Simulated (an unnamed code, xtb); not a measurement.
One start, two levels: TiCl2(CH3)2, start shape: square pyramidal with the centre at the apex.

```xyz
11

Ti     0.9558     0.0690     0.9561
C      0.5396     0.9785    -1.1511
H      0.7395     2.0498    -1.1310
H      1.1872     0.5023    -1.8873
H     -0.5027     0.8089    -1.4212
C     -1.3563    -0.2125     0.8301
H     -1.5923    -0.9413     0.0546
H     -1.7323    -0.5687     1.7892
H     -1.8262     0.7406     0.5874
Cl     0.7415    -2.3744     1.7863
Cl     2.8462    -1.0522    -0.4132
```
Charge 0, spin multiplicity 1.

With GFN2-xTB in xtb 6.7.1 the first stationary point (minimum) lies 262.2 kJ/mol below the start; the intended bonds are there, in a shape that is tetrahedral; point group C2v.

Problem. What does PBE0/def2-TZVP, restricted (unnamed code) give from the same start?

Solution. The same connectivity: the first stationary point (minimum) lies 425.8 kJ/mol below the start; the intended bonds are there, in a shape that is tetrahedral; point group C2v.
Distances (Å): Ti1–C2 2.037, Ti1–C6 2.037, Ti1–Cl10 2.194, Ti1–Cl11 2.194, C2–H3 1.095, C2–H4 1.095, C2–H5 1.095, C6–H7 1.095, C6–H8 1.095, C6–H9 1.095; angles (°): C2–Ti1–C6 104.2, C2–Ti1–Cl10 108.3, C2–Ti1–Cl11 108.3, C6–Ti1–Cl10 108.4, C6–Ti1–Cl11 108.3, Cl10–Ti1–Cl11 118.4, Ti1–C2–H3 109.3, Ti1–C2–H4 109.1, Ti1–C2–H5 109.3, H3–C2–H4 109.5, H3–C2–H5 110.0, H4–C2–H5 109.5, Ti1–C6–H7 109.3, Ti1–C6–H8 109.1 (the first ones only).  Bonds are judged by distance (1.2 times the sum of covalent radii, 1.32 for bridging hydrogen, 1.5 where pieces are held stiffly; atoms across a flat four-ring of two O, N, S or halogen bridges, and doubly bridged s-block atoms, are not joined).
